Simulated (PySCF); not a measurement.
Gas-phase reaction: 3 CH₃GeH₃ + 6 GeH₂ → 3 Ge₃H₈ + C₃H₆ (propylene)

Energies from PySCF, thermal terms from the rigid-rotor harmonic-oscillator model, ideal gas at 1 bar. † marks an energy on the PBE0/def2-TZVP geometry and frequencies. MP2 freezes the core. All species are closed-shell singlets. B3LYP is the form with VWN-RPA correlation. Ge: all electrons, no relativistic terms. GeH₂: computed as isolated molecules; such fragments, hydroxides, amides, oligomers or adducts are transient or little studied in the gas. MP2 isn't extrapolated to the basis-set limit; its ΔH°(298 K) is -1050.1 kJ in def2-SVP and -1096.1 kJ in def2-TZVPP. The harmonic model lacks anharmonicity and excited electronic states, which grow with temperature; levels with a mode under 35 cm⁻¹ are left out. Internal rotation in CH₃GeH₃, Ge₃H₈, C₃H₆ (propylene) is treated as a harmonic vibration of one conformer, which makes the entropy rough.

```json
[
 {"level": "B3LYP/def2-TZVP†", "ΔE electronic, kJ": "-906", "ΔH°(298 K), kJ": "-863", "ΔS°(298 K), J/K": "-706", "ΔG°(1800 K), kJ": "306"},
 {"level": "MP2/def2-SVP†", "ΔE electronic, kJ": "-1093", "ΔH°(298 K), kJ": "-1050", "ΔS°(298 K), J/K": "-706", "ΔG°(1800 K), kJ": "120"},
 {"level": "MP2/def2-TZVPP†", "ΔE electronic, kJ": "-1139", "ΔH°(298 K), kJ": "-1096", "ΔS°(298 K), J/K": "-706", "ΔG°(1800 K), kJ": "73"},
 {"level": "PBE0/def2-SVP†", "ΔE electronic, kJ": "-1077", "ΔH°(298 K), kJ": "-1034", "ΔS°(298 K), J/K": "-706", "ΔG°(1800 K), kJ": "135"},
 {"level": "r2SCAN/def2-TZVP†", "ΔE electronic, kJ": "-1116", "ΔH°(298 K), kJ": "-1073", "ΔS°(298 K), J/K": "-706", "ΔG°(1800 K), kJ": "97"},
 {"level": "ωB97X-V/def2-TZVP†", "ΔE electronic, kJ": "-1054", "ΔH°(298 K), kJ": "-1012", "ΔS°(298 K), J/K": "-706", "ΔG°(1800 K), kJ": "158"}
]
```
ΔH° is lowest at MP2/def2-TZVPP† and highest at B3LYP/def2-TZVP†. No reference value is set beside these.
